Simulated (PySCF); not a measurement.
Gas-phase reaction: 4 HCOOH + CH3CHO (ethanal) → 3 CO2 + 3 CH3OH

Energies from PySCF (xtb for GFN2), thermal terms from the rigid-rotor harmonic-oscillator model, ideal gas at 1 bar. 'Table' is the NASA 1993 thermochemical table (part measured, part estimated). † marks an energy on the PBE0/def2-TZVP geometry and frequencies; other levels use their own. All species are closed-shell singlets.

Levels: a) HF/def2-TZVP†; b) GFN2-xTB; c) M06-2X/def2-TZVP†; d) LDA/def2-TZVP†.

### Question
Order the levels by the distance of their ΔH°(298 K) from the table for this reaction, closest first.

### Answer
c (+4 kJ), a (-30 kJ), d (+71 kJ), b (-187 kJ)

The table gives -103 kJ. The order holds for this reaction alone, and for the 1993 entries, some of which have been revised since.
